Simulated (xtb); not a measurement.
xtb input (GFN2-xTB):

```bash
xtb mol.xyz --gfn 2 --ohess tight --chrg -1 --uhf 0
```
mol.xyz:
```
3

Bi    -0.00508675     0.00121118     1.15395860
Cl     0.94972004    -1.56968935    -0.55316644
Cl    -1.03143556     1.51350177    -0.59242673
```

End of the output:

```
       3    196.59    -0.64543 ( 99.58%)    -0.65090 (  0.42%)    -0.64545
       4    239.21    -0.53928 ( 99.81%)    -0.59278 (  0.19%)    -0.53938
   ------------------------------------------------------------------------
Note: The following floating-point exceptions are signalling: IEEE_UNDERFLOW_FLAG IEEE_DENORMAL
normal termination of xtb

   temp. (K)  partition function   enthalpy   heat capacity  entropy
                                   cal/mol     cal/K/mol   cal/K/mol   J/K/mol
 298.15  VIB   49.3                 1714.167      6.646     12.321
         ROT  0.324E+04              592.502      1.987     18.049
         INT  0.160E+06             2306.669      8.634     30.370
         TR   0.453E+28             1481.254      4.968     42.766
         TOT                        3787.9230    13.6018    73.1366   306.0034

       T/K    H(0)-H(T)+PV         H(T)/Eh          T*S/Eh         G(T)/Eh
   ------------------------------------------------------------------------
    298.15    0.603644E-02    0.726360E-02    0.347495E-01   -0.274859E-01
   ------------------------------------------------------------------------

         :::::::::::::::::::::::::::::::::::::::::::::::::::::
         ::                  THERMODYNAMIC                  ::
         :::::::::::::::::::::::::::::::::::::::::::::::::::::
         :: total free energy         -11.763307056594 Eh   ::
         ::.................................................::
         :: total energy              -11.735821114244 Eh   ::
         :: zero point energy           0.001227160689 Eh   ::
         :: G(RRHO) w/o ZPVE           -0.028713103038 Eh   ::
         :: G(RRHO) contrib.           -0.027485942349 Eh   ::
         :::::::::::::::::::::::::::::::::::::::::::::::::::::

optimized geometry written to: xtbopt.xyz

           -------------------------------------------------
          | TOTAL ENERGY              -11.735821114244 Eh   |
          | TOTAL ENTHALPY            -11.728557514033 Eh   |
          | TOTAL FREE ENERGY         -11.763307056594 Eh   |
          | GRADIENT NORM               0.000016357029 Eh/α |
          | HOMO-LUMO GAP               0.000000148017 eV   |
           -------------------------------------------------

------------------------------------------------------------------------
------------------------------------------------------------------------
 total:
 SCF:
 ANC optimizer:
 analytical hessian:
```
